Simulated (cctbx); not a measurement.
## Resonant diffraction in LuMn6Cr6

Space group Immm (no. 71), a = 4.6570 Å, b = 8.1910 Å, c = 8.2830 Å, α = 90.00°, β = 90.00°, γ = 90.00°.

```csv
atom,mult.,x,y,z,Ueq (Å²)
Lu1,2,0,0,0,0.0222
Mn1,4,0,0.7430,1/2,0.0262
Mn2,8,3/4,3/4,1/4,0.0364
Cr1,4,1/2,0,0.8137,0.0307
Cr2,4,1/2,0.1660,1/2,0.0412
Cr3,4,0,0,0.3441,0.0448
```

This is a model crystal, built by substitution and not relaxed, with assumed displacement parameters.

Calculated with cctbx: free-atom f′ and f″ from the Sasaki tables, no fine structure; amplitudes in electrons.

| E (eV) | F 2 1 1 | F 0 0 2 | F 1 1 2 | F 0 2 0 |
| --- | --- | --- | --- | --- |
| 8644 | 56.9 | 19.8 | 85.8 | 15.8 |
| 8994 | 53.4 | 15.8 | 82.3 | 19.8 |
| 9124 | 50.5 | 12.6 | 79.3 | 22.9 |
| 9184 | 47.9 | 9.9 | 76.7 | 25.6 |
| 9214 | 45.3 | 7.2 | 74.0 | 28.4 |
| 9229 | 42.7 | 4.6 | 71.3 | 31.2 |
| 9236 | 40.4 | 2.6 | 68.9 | 33.6 |
| 9240 | 37.9 | 2.1 | 66.4 | 36.2 |
| 9248 | 39.6 | 11.3 | 67.3 | 37.6 |
| 9252 | 42.5 | 11.1 | 70.4 | 34.3 |
| 9259 | 45.0 | 11.7 | 73.1 | 31.4 |
| 9274 | 47.7 | 12.9 | 75.9 | 28.4 |
| 9304 | 50.4 | 14.6 | 78.7 | 25.5 |
| 9394 | 53.7 | 17.2 | 82.3 | 21.8 |
| 9644 | 56.9 | 19.7 | 85.6 | 18.4 |

**Question.** Which edge is crossed, and why do the reflections move as they do?

The L3 edge of Lu. The edge is at 9244 eV. f′ of Lu falls from -12.0 e at 9124 eV to -18.9 e at 4 eV below it, and f″ steps from 3.76 to 10.53 e across it. Over that approach |F| changes by -25 % (2 1 1), -83 % (0 0 2), -16 % (1 1 2) and +58 % (0 2 0): a reflection falls where Lu scatters in phase with the total and rises where it scatters against it; it hardly moves where the Lu term is small or cancels by symmetry. Above the edge the larger f″ enters the imaginary part, where it can add to or cancel the other atoms' f″. The structure is centrosymmetric, so Friedel mates stay equal.

Measured cost: 0.24 s on 1 thread of AMD EPYC 7R13 (Zen 3), shared host (cctbx, resonant scattering, LuMn6Cr6).

[Logs are printed without paths, hosts, clocks, repeated set-up lines and the standing remarks that a program may print on its own settings, such as how far it seeks lower states.]
